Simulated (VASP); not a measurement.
# Ni2N: structure and properties in VASP, part 2 of 7

Aim: relax Ni2N, then compute properties on the relaxed cell. The cell is generated by rule, not measured, and may not be a known phase. Left out of this account: at least 1 further run (relaxation: a spoilt try). The atoms of the start are displaced at random from the sites of a Pmmm cell.

VASP 6.6.1; BEEF-vdW, spin-polarised from a ferromagnetic start; plane waves and PAW (Ni, N); invented cell.

So far: The structure; Rough relaxation of the start cell.

### 2. Rough relaxation of the start cell (continued)

OUTCAR, selected parts (step 2):

```text
ion  position               nearest neighbor table
   1  0.997  0.497  0.500-
   2  0.993  0.999  0.998-
   3  0.003  0.996  0.504-

  LATTYP: Found a simple orthorhombic cell.
 ALAT       =     1.7248879500
 B/A-ratio  =     2.9391533172
 C/A-ratio  =     3.1567912977

 Subroutine GETGRP returns: Found  1 space group operations
 (whereof  1 operations were pure point group operations)

The static configuration has the point symmetry C_1 .

 Found     41 irreducible k-points:

   k-points           NKPTS =     41   k-points in BZ     NKDIM =     41   number of bands    NBANDS=     20

   dimension x,y,z NGX =    10 NGY =   28 NGZ =   30
   dimension x,y,z NGXF=    20 NGYF=   56 NGZF=   60

   ENCUT  =  520.0 eV  38.22 Ry    6.18 a.u.   3.21  9.43 10.12*2*pi/ulx,y,z

   NELECT =      25.0000    total number of electrons

 k-points in reciprocal lattice and weights: Automatic mesh
   0.00000000  0.00000000  0.00000000       0.012
   0.11111111  0.00000000  0.00000000       0.025
   0.22222222  0.00000000  0.00000000       0.025
   0.33333333  0.00000000  0.00000000       0.025
   0.44444444  0.00000000  0.00000000       0.025
   0.00000000  0.33333333  0.00000000       0.025
   0.11111111  0.33333333  0.00000000       0.025
   0.11111111 -0.33333333  0.00000000       0.025
   0.22222222  0.33333333  0.00000000       0.025
[...]
-0.44444444  0.33333333 -0.33333333       0.025
  -0.44444444 -0.33333333  0.33333333       0.025

 average (electrostatic) potential at core
       1 -84.8969       2 -84.8941       3 -63.5245

 E-fermi :   6.5816

 spin component 1
 k-point     1 :       0.0000    0.0000    0.0000
  band No.  band energies     occupation
    ...
      9       5.1953      1.00000
     10       5.4603      1.00000
     11       6.0543      1.00000
     12       6.0571      1.00000
     13       6.1536      1.00000
     14       6.7224      0.00003
     15       9.2903      0.00000
     16      13.5962      0.00000
     17      15.4061      0.00000
     18      15.4138      0.00000
    ...

 k-point     2 :       0.1111    0.0000    0.0000
  band No.  band energies     occupation
    ...
     10       5.4949      1.00000
     11       5.9382      1.00000
     12       5.9408      1.00000
     13       6.1587      1.00000
     14       6.3494      1.00000
     15       9.3265      0.00000
     16      13.7141      0.00000
     17      15.7395      0.00000
     18      15.7482      0.00000
     19      21.0260      0.00000
    ...

 k-point     3 :       0.2222    0.0000    0.0000
  band No.  band energies     occupation
    ...
     10       5.6540      1.00000
     11       5.6696      1.00000
     12       5.6713      1.00000
     13       5.9606      1.00000
     14       6.1717      1.00000
     15       9.4585      0.00000
     16      14.0953      0.00000
     17      16.6542      0.00000
     18      16.6636      0.00000
     19      18.9920      0.00000
    ...

 k-point     4 :       0.3333    0.0000    0.0000
  band No.  band energies     occupation
    ...
     10       5.3948      1.00000
     11       5.3961      1.00000
     12       6.1201      1.00000
     13       6.1865      1.00000
     14       6.2204      1.00000
     15       9.7511      0.00000
     16      14.7730      0.00000
     17      15.9734      0.00000
     18      17.9641      0.00000
     19      17.9749      0.00000
    ...

 k-point     5 :       0.4444    0.0000    0.0000
  band No.  band energies     occupation
    ...
      8       3.9862      1.00000
      9       5.2287      1.00000
     10       5.2298      1.00000
     11       5.2720      1.00000
     12       6.1962      1.00000
     13       6.5946      0.35625
     14       6.7639      0.00000
     15      10.3108      0.00000
     16      13.6690      0.00000
     17      15.5698      0.00000
    ...

 k-point     6 :       0.0000    0.3333    0.0000
  band No.  band energies     occupation
    ...
      9       5.2615      1.00000
     10       5.5485      1.00000
     11       5.9298      1.00000
     12       5.9876      1.00000
     13       6.3961      1.00000
     14       7.9031      0.00000
     15      10.3721      0.00000
     16      12.1853      0.00000
     17      14.9446      0.00000
     18      17.7962      0.00000
    ...

Total vdW correction in eV:      4.2575439

  Total        0.0779351      0.0298446      0.0135564      0.0002122      0.0013764     -0.0009247
  in kB        3.7700864      1.4437222      0.6557873      0.0102646      0.0665853     -0.0447313
  external PRESSURE =       1.9565320 kB  Pullay stress =       0.0000000 kB

  energy-cutoff  :      520.00
  volume of cell :       33.12
      direct lattice vectors                 reciprocal lattice vectors
     2.504495708  0.000069470  0.000298404     0.399281990 -0.000007730 -0.000102401
     0.000070381  3.635327510 -0.000005327    -0.000007632  0.275078380  0.000012003
     0.000932938 -0.000158699  3.637714229    -0.000032753  0.000000403  0.274897908

 POSITION                                       TOTAL-FORCE (eV/Angst)
 -----------------------------------------------------------------------------------
      2.50200      1.80780      1.81501        -0.008832     -0.001267      0.023177
      2.49517      3.62865      0.00389         0.012909     -0.010569      0.014761
      2.49968      3.62378      1.82765        -0.004077      0.011836     -0.037938
 -----------------------------------------------------------------------------------
    total drift:                                0.001929      0.005555     -0.005510

  FREE ENERGIE OF THE ION-ELECTRON SYSTEM (eV)
  ---------------------------------------------------
  free  energy   TOTEN  =       -10.5286323065 eV

  energy  without entropy=      -10.5231534166  energy(sigma->0) =      -10.52589286

Total vdW correction in eV:      4.2574224

 reached required accuracy - stopping structural energy minimisation

 total charge
# of ion       s       p       d       tot
------------------------------------------
    1        0.461   0.552   8.427   9.439
    2        0.460   0.550   8.427   9.437
    3        1.301   2.360   0.000   3.661
--------------------------------------------------
tot          2.221   3.462  16.854  22.537

 magnetization (x)
# of ion       s       p       d       tot
------------------------------------------
    1        0.000  -0.000   0.002   0.001
    2        0.000   0.000  -0.007  -0.007
    3       -0.000  -0.001   0.000  -0.001
--------------------------------------------------
tot          0.000  -0.001  -0.005  -0.007

[... 6 further parts left out ...]
```

The moments of this start collapse, so this run ends in a non-magnetic state; other starts or orders were not tried. The k-mesh is coarse for a metal. In some ionic steps the electronic loop met its limit (NELM), so the energies of those steps, and differences from them, are uncertain. This relaxation is a rough one on cheap settings, only to bring the start near its minimum. The PAW data sets were made with PBE, which is usual practice but a small mismatch for other functionals. After so large a change of volume the plane waves of the start cell no longer fit, so the final stress carries a basis-set error.

Relaxation path:

```csv
step,energy less that of the first step (eV),largest force (eV/Å),pressure (GPa),volume (Å³)
1,0.0000,0.0941,31.74,47.62
2,-4.0074,0.1818,-26.13,65.67
3,-4.4372,0.1985,-17.83,58.56
4,-7.0013,0.2163,-22.04,45.14
5,-1.1816,3.6432,223.32,24.09
6,-8.0196,0.1908,-22.95,41.44
7,-9.1287,0.5351,12.05,32.30
8,-9.1887,0.3415,-3.32,34.50
9,-9.2053,0.3851,0.97,33.73
10,-9.3893,1.3662,21.27,30.93
11,-9.5168,0.5811,10.72,31.96
12,-9.5788,0.2224,-7.92,34.73
13,-9.6291,0.2974,-1.59,33.50
14,-9.6291,0.2957,-1.85,33.53
15,-9.6363,0.1390,-0.03,33.14
16,-9.6366,0.0620,-0.01,33.20
17,-9.6366,0.0575,-0.22,33.22
18,-9.6366,0.0598,-0.59,33.21
19,-9.6369,0.0542,0.39,33.05
20,-9.6369,0.0425,0.29,33.10
21,-9.6371,0.0399,0.20,33.12
```

```csv
cell as run,before,after,change
a (Å),1.725,2.504,+45.2 %
b (Å),5.070,3.635,-28.3 %
c (Å),5.445,3.638,-33.2 %
β (°),90.00,89.98,-0.0 %
volume (Å³/atom),15.87,11.04,-30.4 %
```

The atoms that moved most (Å, as changes of fractional coordinates times the final cell):

```csv
atom,dx,dy,dz,length
Ni2,0.009,-0.004,0.011,0.014
N3,-0.012,0.004,-0.006,0.014
Ni1,0.003,0.000,-0.005,0.006
```

Final coordinates:

```xyz
3
Lattice="2.5045 0.0001 0.0003 0.0001 3.6353 0.0000 0.0009 -0.0002 3.6377" Properties=species:S:1:pos:R:3 pbc="T T T"
Ni   -0.0025    1.8077    1.8147
Ni   -0.0094   -0.0067    0.0036
N    -0.0049   -0.0116    1.8274
```

Numbers from this step:

| Quantity | Value |
| --- | --- |
| electrons | 25 |
| bands | 20 |
| irreducible k-points | 41 |
| symmetry operations | 1 |
| free energy (TOTEN) | -10.53 eV |
| energy at zero smearing | -10.53 eV |
| Fermi energy | 6.582 eV |
| pressure | 0.1957 GPa |
| moment of the cell, from the last line of the log | 0 μB |
| metallic, judged on the points sampled | yes |
| SCF cycles over all ionic steps | 397 |

Spin moment in the PAW sphere by atom:

```csv
atom,spin moment in the PAW sphere (μB)
Ni1,0.0010
Ni2,-0.0070
N3,-0.0010
```

It ends with a largest force of 0.040 eV/Å and a pressure of 0.20 GPa.

Wall times in the study that this comes from, which may hold more runs than are used here (VASP, BEEF-vdW, spin-polarised, Ni2N, 3 atoms), all on 1 MPI rank of Intel Xeon 6975P-C (Granite Rapids), shared host:

| run | k-mesh | cutoff | runs | wall time |
| --- | --- | --- | --- | --- |
| cell relaxation | 9×3×3 | 520 eV | 1 | 11 min |
| cell relaxation | 6×9×6 | 520 eV | 1 | 11 min |
| cell relaxation | 6×6×8 | 520 eV | 1 | 5 min |
| SCF | 6×6×8 | 520 eV | 8 | 45 to 83 s each |
| SCF and bands | 6×6×8 | 520 eV | 1 | 1.8 min |
| SCF and DOS | 9×9×11 | 520 eV | 1 | 97 s |
| SCF and field gradients | 6×6×8 | 520 eV | 1 | 72 s |
| relaxation of atoms (altered settings) | 6×6×8 | 300 eV | 1 | 84 s |
| relaxation of atoms (altered settings) | 6×6×8 | 520 eV | 1 | 59 s |

(Part 2 of 7 ends here.)

[Lines on the potential files, build, host, timing and source positions are cut from VASP's logs without a mark.]

[Logs are printed without paths, hosts, clocks, repeated set-up lines and the standing remarks that a program may print on its own settings, such as how far it seeks lower states.]

[Hosts, paths, dates, database ids (printed as entryN), source tags and the programs' standing remarks are cut or masked in the printed files.]

[A measured line is paired with the nearest computed mode of its activity, which favours agreement.]

[In band tables of VASP the shares of atoms and orbitals are scaled to a sum of 1 inside the atoms' spheres.]
